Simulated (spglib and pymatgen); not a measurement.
**Sm2(InSn)3 structure problem**

Given:

```yaml
crystal:
  lattice:
    - [4.73801, 0.00000, 0.00000]
    - [0.00000, 4.81362, 0.00000]
    - [0.00000, 0.00000, 9.09694]
  atoms:
    - { symbol: Sm, position: [0.00000, 0.00000, 0.24717] }
    - { symbol: Sm, position: [0.00000, 0.00000, 0.75283] }
    - { symbol: In, position: [0.50000, 0.50000, 0.25236] }
    - { symbol: In, position: [0.50000, 0.50000, 0.74764] }
    - { symbol: In, position: [0.00000, 0.50000, 0.50000] }
    - { symbol: Sn, position: [0.00000, 0.50000, 0.00000] }
    - { symbol: Sn, position: [0.50000, 0.00000, 0.50000] }
    - { symbol: Sn, position: [0.50000, 0.00000, 0.00000] }
```

**Question.** What is the symmetry of this crystal? Give space group, standard cell and sites.

**Answer.** Orthorhombic, point group mmm, Pearson symbol oP8; the primitive cell holds 8 atoms. Sites, in one of the equivalent choices of origin:

Space group Pmmm (No. 47); a = 4.7380 Å, b = 4.8136 Å, c = 9.0969 Å, α = β = γ = 90.00°

```json
[
 {"atom": "Sm", "site": "2q", "symmetry": "mm2", "x": "0.0000", "y": "0.0000", "z": "0.2472"},
 {"atom": "In", "site": "2t", "symmetry": "mm2", "x": "0.5000", "y": "0.5000", "z": "0.2524"},
 {"atom": "In", "site": "1g", "symmetry": "mmm", "x": "0.0000", "y": "0.5000", "z": "0.5000"},
 {"atom": "Sn", "site": "1e", "symmetry": "mmm", "x": "0.0000", "y": "0.5000", "z": "0.0000"},
 {"atom": "Sn", "site": "1d", "symmetry": "mmm", "x": "0.5000", "y": "0.0000", "z": "0.5000"},
 {"atom": "Sn", "site": "1b", "symmetry": "mmm", "x": "0.5000", "y": "0.0000", "z": "0.0000"}
]
```

Structure: Materials Project mp-1219315, relaxed with DFT. Worked out with spglib and pymatgen to 0.01 Å.
